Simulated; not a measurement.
Checking a run of the unnamed code on Ba₃Nb (P1, 4 atoms in the cell). The aim is a self-consistent single point with DFT, PBE, plane waves, default PAW files.

Input as run:

Input for the unnamed code:
```yaml
# Ba3Nb
crystal:
  lattice:
    - [-1.494016, 1.494016, 3.327837]
    - [1.494016, -1.494016, 3.327837]
    - [1.494016, 1.494016, -3.327837]
  atoms:
    - { symbol: Ba, position: [0.502422, 0.500241, 0.004021] }
    - { symbol: Ba, position: [0.747184, 0.253298, 0.498974] }
    - { symbol: Ba, position: [0.249497, 0.749538, 0.496751] }
    - { symbol: Nb, position: [0.000898, -0.003077, 0.000254] }
basis:
  ecutwfc: 420.0
kpoints:
  mp_grid: { grid: [5, 5, 7] }
hamiltonian:
  xc: pbe
  pseudopotentials: { kind: paw }
scf:
  occupations: { method: methfessel_paxton, width: 0.272 }
output:
  forces: true
  eigenvalues: true
  stress: true
```

Output (repeated stretches shortened):

```
WARN dft: RAYON_NUM_THREADS=1 ignored (pool sized by the plan → 1); use --threads N
Pseudopotentials: kind: paw
Pseudopotential: Ba, paw, valence charge 10
Pseudopotential: Nb, paw, valence charge 13
Crystal: 4 atoms, lattice volume = 29.712 Å³
Basis set: ecut = 420 eV, 559 PW (Γ), exchange–correlation on 54×54×54 points (8 copies of the dense FFT grid, shifted against one another)
Bands: 26, of which v1, the nominal top of the filled ones, is band 22 counted from 1 (21 counted from 0)
Symmetry: 1 space group operations
Space group: P1 (ITA 1), of the structure as read, at distance tolerance 3.1e-5 Å
k-points: 88 of 175 (time reversal used)
Initial density: superposition of atomic densities (neutral atoms: chi_scale 0, normalization atom), corrected by the library's trained network
Initial wavefunctions: pseudopotential atomic-orbital guess
Eigensolver: davidson
Functional: x = pbe(κ = 0.804, μ = 0.2195149727645171), c = pbe(β = 0.06672455060314922)
SCF iter   1: F=—  HF=-22317.604411 eV  |F-HF|=—  |Δ(HF+E_count)|=         —  Δρ=4.44e-1  dr2=1.07e2  ethr=1.77e-3  ⟨swp⟩=15.1  Hψ=20317  notcnv=0
all-band conjugate gradients solve this SCF's bands
preconditioner: auto → Kerker (q_TF=auto, 2.902 Å⁻¹)
SCF iter   2: F=—  HF=-22292.781395 eV  |F-HF|=—  |Δ(HF+E_count)|=    2.48e1  S|Δr|=    0.00e0  Δρ=1.42e-1  dr2=7.72e0  ethr=1.77e-3  ⟨swp⟩=9.2  Hψ=10961  notcnv=0  defer=23
   [... lines left out ...]
SCF iter   6: F=—  HF=-22289.058411 eV  |F-HF|=—  |Δ(HF+E_count)|=   5.58e-4  S|Δr|=    0.00e0  Δρ=4.24e-4  dr2=3.34e-5  ethr=3.65e-6  ⟨swp⟩=2.0  Hψ=4079  notcnv=0
SCF iter   7: F=—  HF=-22289.058400 eV  |F-HF|=—  |Δ(HF+E_count)|=   1.15e-5  S|Δr|=    0.00e0  Δρ=6.27e-5  dr2=1.14e-6  ethr=7.77e-8  ⟨swp⟩=2.8  Hψ=4622  notcnv=0
SCF iter   8: F=-22289.058400 eV  HF=-22289.058400 eV  |F-HF|=3.30e-8  |Δ(HF+E_count)|=   2.23e-7  S|Δr|=    0.00e0  Δρ=7.95e-6  dr2=2.16e-8  ethr=2.33e-10  ⟨swp⟩=16.3  Hψ=23236  notcnv=0
SCF 1 converged in 8 iterations: F = -22289.058400 eV  dr2 = 2.16e-8
Stability not checked (fill_not_monotonic)
Free energy (F): -22289.058400 eV
Internal energy: -22289.045086 eV  (E = F + TS)
E sigma→0 (E₀):  -22289.055071 eV
Entropy (-TS):   -0.013313 eV (-3.328 meV/atom)
Fermi energy:    51.742748 eV
--- Forces (eV/Å), atoms counted from 1 ---
  atom   1  Ba    -0.74489324    -1.20400726     1.88260375
  atom   2  Ba    -1.98985172     1.64513405    -1.63462878
  atom   3  Ba     1.85611371    -0.20127663    -1.79490117
  atom   4  Nb     0.87862579    -0.23984981     1.54693983
--- Stress (GPa, compression-positive) ---
     1368.436952      10.722131       0.030300
       10.722131    1367.728418       0.317826
        0.030301       0.317827    1231.820092
  P = ⅓ Tr σ = 1322.6618 GPa (13226.618 kbar)
  The stress holds the Pulay correction. Without it, at fixed plane waves, as pw.x and ABINIT print it: P = 1322.2243 GPa
```

Q: Is this run sound? If not, what is wrong?

A: The run is not sound. The fault is this: lattice multiplied by the bohr radius once too often. Bohr and ångström differ by a factor of 1.89; the cell that the program reads is then far too large or far too small. To fix it, give the lengths in the unit that the key or card expects. The run converged in 8 iterations without an error; against the sound input the free energy rises by 26.9 eV/atom, the pressure goes from -2.43 to 1323 GPa and the largest force goes from 0.058 to 3.056 eV/Å.

The sound input it was made from differs as follows (other fixes are possible):
```diff
-    - [-1.494016, 1.494016, 3.327837]
-    - [1.494016, -1.494016, 3.327837]
-    - [1.494016, 1.494016, -3.327837]
+    - [-2.823282, 2.823282, 6.288701]
+    - [2.823282, -2.823282, 6.288701]
+    - [2.823282, 2.823282, -6.288701]
```

With that input, the run converged in 7 iterations: free energy E − TS (on the zero of these files) -22396.8230 eV; Fermi level (on the code's own zero) 6.91 eV; pressure -2.43 GPa; largest force (vector length) 0.058 eV/Å (DFT, PBE, plane waves, default PAW files).

On the sound input: the starting cell was generated: these elements placed on a structure prototype, without a prior relaxation; it need not be a known phase or ordering of this composition. Its atoms were displaced at random. Spin polarisation is off. The unnamed code's pressure includes its estimate of the finite-basis (Pulay) stress.
